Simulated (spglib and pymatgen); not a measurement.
The cell below is in an arbitrary setting: basis, origin, orientation and order of atoms are not standard.

```xyz
24
Lattice="-0.9432 10.6162 6.3822 4.7085 1.2563 -6.3800 -5.1881 1.6451 1.4828" Properties=species:S:1:pos:R:3 pbc="T T T"
Bi    -1.9091     3.9382     1.3796
Bi    -0.2464     1.1472    -0.4369
Bi     0.6194     4.5111    -1.8602
Bi     2.2820     1.7201    -3.6767
I     -3.3222     7.1008     3.2397
I     -4.7849    10.3144     5.2869
I     -2.4580    10.9512     2.1047
I     -0.9953     7.7377     0.0575
O      1.5279     2.4404    -1.5945
O     -3.6767     8.8646     5.3691
O      0.3979     7.2670    -2.0478
O      2.6948    11.0915     1.0605
O     -0.3682     6.1352     0.6883
O      2.9089     5.2392    -2.4277
O      1.1887     3.9227    -4.0147
O     -1.9524     8.2733     1.5183
O     -3.5907    11.7099     5.3741
O      1.2256     8.6848     1.4508
O     -1.6666     6.8080     3.9537
O     -1.2333    10.6117     3.4252
O      3.7812     3.0969    -4.7579
O     -3.3766     5.8576     1.8859
O     -1.0677     3.2598    -0.8549
O     -0.4672    11.7435     0.6891
```

Task: What is the symmetry of this crystal? Give space group, standard cell and sites.

Result: Orthorhombic, point group mm2, Pearson symbol oP24; the primitive cell holds 24 atoms. Sites, in one of the equivalent choices of origin:

Space group Pca2₁ (No. 29); a = 5.641 Å, b = 11.068 Å, c = 5.712 Å, α = β = γ = 90.00°

```tsv
atom	site	symmetry	x	y	z
Bi	4a	1	0.4832	0.1097	0.3075
I	4a	1	0.0026	0.3667	0.3303
O	4a	1	0.2404	0.0002	0.0701
O	4a	1	0.1211	0.2197	0.4238
O	4a	1	0.3469	0.7036	0.0839
O	4a	1	0.2544	0.4312	0.1728
```

Structure: Materials Project mp-1191266, relaxed with DFT. By spglib and pymatgen, symprec 0.01 Å.
